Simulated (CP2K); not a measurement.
Checking a run of CP2K on ZnF2 (P4_2/mnm, 6 atoms in the cell). The aim is a self-consistent single point with DFT PBE, GPW, DZVP-MOLOPT-SR-GTH basis, GTH-PBE potentials (GTH_POTENTIALS).

Cell that was meant: a = 4.7551 Å, b = 4.7551 Å, c = 3.1677 Å, α = 90.00°, β = 90.00°, γ = 90.00°.

Part of the input:

```
      REL_CUTOFF 50
      NGRIDS 5
    &END MGRID
    &POISSON
      PERIODIC NONE
      POISSON_SOLVER MT
    &END POISSON
    &SCF
      SCF_GUESS ATOMIC
      EPS_SCF 1E-6
```

Output, abridged:

```
 GLOBAL| Method name                                                        CP2K
   [... lines left out ...]
 *** sections &CELL and &POISSON do not match                             ***

 Extrapolation method: initial_guess

 Number of electrons:                                                         52
 Number of occupied orbitals:                                                 26
 Number of molecular orbitals:                                                35

 Number of orbital functions:                                                102
 Number of independent orbital functions:                                    102
 SCF WAVEFUNCTION OPTIMIZATION

  Step     Update method      Time    Convergence         Total energy    Change
     1 NoMix/Diag. 0.20E+00      -     1.66868316      -219.1884847621 -2.19E+02
     2 Broy./Diag. 0.20E+00      -     0.02122091      -216.0248654059  3.16E+00
     3 Broy./Diag. 0.20E+00      -     0.04289994      -218.0215613233 -2.00E+00
     4 Broy./Diag. 0.20E+00      -     0.01339724      -219.3576732698 -1.34E+00
     5 Broy./Diag. 0.20E+00      -     0.01178918      -219.0670029882  2.91E-01
     6 Broy./Diag. 0.20E+00      -     0.00157252      -219.1749278314 -1.08E-01
   [... 3 lines left out ...]
    10 Broy./Diag. 0.20E+00      -     0.00017615      -219.1578739213 -1.11E-04
    11 Broy./Diag. 0.20E+00      -     0.00000956      -219.1557994190  2.07E-03
    12 Broy./Diag. 0.20E+00      -     0.00001935      -219.1556236436  1.76E-04
    13 Broy./Diag. 0.20E+00      -     0.00000092      -219.1556172388  6.40E-06
  *** SCF run converged in    13 steps ***

  Overlap energy of the core charge distribution:               0.00000000060723
  Self energy of the core charge distribution:               -416.55031918528852
  Core Hamiltonian energy:                                    122.51395531339088
  Hartree energy:                                             111.49535306039922
  Exchange-correlation energy:                                -36.61460642794168

  Total energy:                                              -219.15561723883286

 ENERGY| Total FORCE_EVAL ( QS ) energy [hartree]           -219.155622830802201

 FORCES| Atomic forces [hartree/bohr]
 FORCES|   Atom     x               y               z               |f|
   [... lines left out ...]
 STRESS|                        x                   y                   z
 STRESS|      x       -2.27521617305E+07  -1.63135331266E-02   1.02148254480E-03
 STRESS|      y       -1.63135331266E-02  -2.27521617305E+07   1.01459464742E-03
 STRESS|      z        1.02148254480E-03   1.01459464742E-03  -2.29073079277E+07
 STRESS| 1/3 Trace                                            -2.28038771296E+07
```

Question: Is anything amiss in this input, and did it matter?

Answer: The run is not sound. The fault is a Poisson solver that does not fit the cell's periodicity. The periodicity of the electrostatics has to match that of the cell. To fix it, match the two. The run converged in 13 iterations without an error; against the sound input the free energy drops by 4.28 eV/atom, the pressure goes from 3.06 to -2280 GPa, the largest force goes from 0.301 to 1.466 eV/Å and the gap on the mesh goes from 3.476 to 3.099 eV. The full log also holds: “WARNING in pw_env_methods.F:755 :: The selected periodicities in the  sections &CELL and &POISSON do not match”.

The sound input it was made from differs as follows (other fixes are possible):
```diff
-    &POISSON
-      PERIODIC NONE
-      POISSON_SOLVER MT
-    &END POISSON
```

With that input, the run converged in 16 iterations: free energy E − TS -5937.8236 eV; top of the valence band (on the code's own zero) 0.68 eV; gap on the k-point mesh 3.48 eV; pressure 3.06 GPa; largest force (vector length) 0.301 eV/Å (DFT PBE, GPW, DZVP-MOLOPT-SR-GTH basis, GTH-PBE potentials (GTH_POTENTIALS)).

On the sound input: the starting cell comes from a database of computed structures (which also holds hypothetical and non-ambient phases and stackings), without a prior relaxation at this level. Its lattice was rescaled by a random factor within 2.5 % of one. Values carry the incompleteness of an atom-centred basis. With a pressure of about 3 GPa the cell is away from its equilibrium volume at this level.
